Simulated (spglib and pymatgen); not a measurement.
```cif
data_Au8Eu16Ge24
_chemical_formula_sum 'Eu16 Ge24 Au8'
_space_group_name_H-M_alt 'Fmmm'
_space_group_IT_number 69
_space_group_name_Hall '-F 2 2'
_cell_length_a 8.59139
_cell_length_b 8.90760
_cell_length_c 14.86218
_cell_angle_alpha 90.000
_cell_angle_beta 90.000
_cell_angle_gamma 90.000
loop_
_space_group_symop_operation_xyz
  'x, y, z'
  '-x, -y, -z'
  '-x, -y, z'
  'x, y, -z'
  'x, -y, -z'
  '-x, y, z'
  '-x, y, -z'
  'x, -y, z'
  'x, y+1/2, z+1/2'
  '-x, -y+1/2, -z+1/2'
  '-x, -y+1/2, z+1/2'
  'x, y+1/2, -z+1/2'
  'x, -y+1/2, -z+1/2'
  '-x, y+1/2, z+1/2'
  '-x, y+1/2, -z+1/2'
  'x, -y+1/2, z+1/2'
  'x+1/2, y, z+1/2'
  '-x+1/2, -y, -z+1/2'
  '-x+1/2, -y, z+1/2'
  'x+1/2, y, -z+1/2'
  'x+1/2, -y, -z+1/2'
  '-x+1/2, y, z+1/2'
  '-x+1/2, y, -z+1/2'
  'x+1/2, -y, z+1/2'
  'x+1/2, y+1/2, z'
  '-x+1/2, -y+1/2, -z'
  '-x+1/2, -y+1/2, z'
  'x+1/2, y+1/2, -z'
  'x+1/2, -y+1/2, -z'
  '-x+1/2, y+1/2, z'
  '-x+1/2, y+1/2, -z'
  'x+1/2, -y+1/2, z'
loop_
_atom_site_label
_atom_site_type_symbol
_atom_site_symmetry_multiplicity
_atom_site_Wyckoff_symbol
_atom_site_fract_x
_atom_site_fract_y
_atom_site_fract_z
_atom_site_occupancy
Eu1 Eu 8 h 0.00000 0.24702 0.00000 1
Eu2 Eu 8 f 0.25000 0.25000 0.25000 1
Ge1 Ge 8 i 0.00000 0.00000 0.16469 1
Ge2 Ge 16 n 0.24839 0.00000 0.08230 1
Au1 Au 8 i 0.00000 0.00000 0.33340 1
```

### Question
Decompose the zone-centre vibrations into irreducible representations and say which are IR or Raman active.

### Answer
Point group mmm, 12 atoms in the primitive cell, 36 modes. Γ = 5Ag + 3B1g + 5B2g + 5B3g + Au + 6B1u + 5B2u + 6B3u. Acoustic: B1u + B2u + B3u. IR active: 5B1u + 4B2u + 5B3u. Raman active: 5Ag + 3B1g + 5B2g + 5B3g. Silent: Au. (Labels as in phonopy's character tables, standard setting.)

The structure is the DFT-relaxed one (GGA, GGA+U or r2SCAN) of Materials Project entry mp-1102390. Analysis: spglib and pymatgen, 0.01 Å.
